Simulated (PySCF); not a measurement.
Gas-phase reaction: GaF₃ + 2 Br₂ + 2 GaCl₂ ⇌ 3 GaF + 4 BrCl

Energies from PySCF (xtb for GFN2), thermal terms from the rigid-rotor harmonic-oscillator model, ideal gas at 1 bar. † marks an energy on the PBE0/def2-TZVP geometry and frequencies; other levels use their own. CCSD(T) freezes the core. Open shells (unrestricted): GaCl₂ (multiplicity 2); the rest are closed-shell singlets. GFN2 has no spin-polarisation term. Br, Ga: all electrons, no relativistic terms. GaCl₂: computed as isolated molecules; such fragments, hydroxides, amides, oligomers or adducts are transient or little studied in the gas. CCSD(T) isn't extrapolated to the basis-set limit; its ΔH°(298 K) is 581.2 kJ in def2-SVP and 541.7 kJ in def2-TZVPP. The harmonic model lacks anharmonicity and excited electronic states, which grow with temperature; levels with a mode under 35 cm⁻¹ are left out. Soft modes under 120 cm⁻¹ make the harmonic entropy rough for GaCl₂.

ΔH° and ΔS° at 298 K: CCSD(T)/def2-TZVPP† 542 kJ, 254 J/K; GFN2-xTB 164 kJ, 233 J/K; PBE/def2-TZVP† 454 kJ, 254 J/K; PBE0/def2-QZVP† 511 kJ, 254 J/K; ωB97M-V/def2-TZVP† 482 kJ, 254 J/K.

Q: With the heat capacities included, give log10 K (1 bar) at 800, 1200, 1400, 2000, 2500 K from CCSD(T)/def2-TZVPP†, GFN2-xTB, PBE/def2-TZVP†, PBE0/def2-QZVP†, ωB97M-V/def2-TZVP†.

A: 
```json
[
 {"T (K)": "800", "CCSD(T)/def2-TZVPP†": "-22.2", "GFN2-xTB": "1.3", "PBE/def2-TZVP†": "-16.5", "PBE0/def2-QZVP†": "-20.2", "ωB97M-V/def2-TZVP†": "-18.4"},
 {"T (K)": "1200", "CCSD(T)/def2-TZVPP†": "-10.6", "GFN2-xTB": "4.6", "PBE/def2-TZVP†": "-6.8", "PBE0/def2-QZVP†": "-9.3", "ωB97M-V/def2-TZVP†": "-8.0"},
 {"T (K)": "1400", "CCSD(T)/def2-TZVPP†": "-7.3", "GFN2-xTB": "5.6", "PBE/def2-TZVP†": "-4.0", "PBE0/def2-QZVP†": "-6.1", "ωB97M-V/def2-TZVP†": "-5.1"},
 {"T (K)": "2000", "CCSD(T)/def2-TZVPP†": "-1.4", "GFN2-xTB": "7.2", "PBE/def2-TZVP†": "0.9", "PBE0/def2-QZVP†": "-0.6", "ωB97M-V/def2-TZVP†": "0.1"},
 {"T (K)": "2500", "CCSD(T)/def2-TZVPP†": "1.3", "GFN2-xTB": "8.0", "PBE/def2-TZVP†": "3.1", "PBE0/def2-QZVP†": "2.0", "ωB97M-V/def2-TZVP†": "2.5"}
]
```
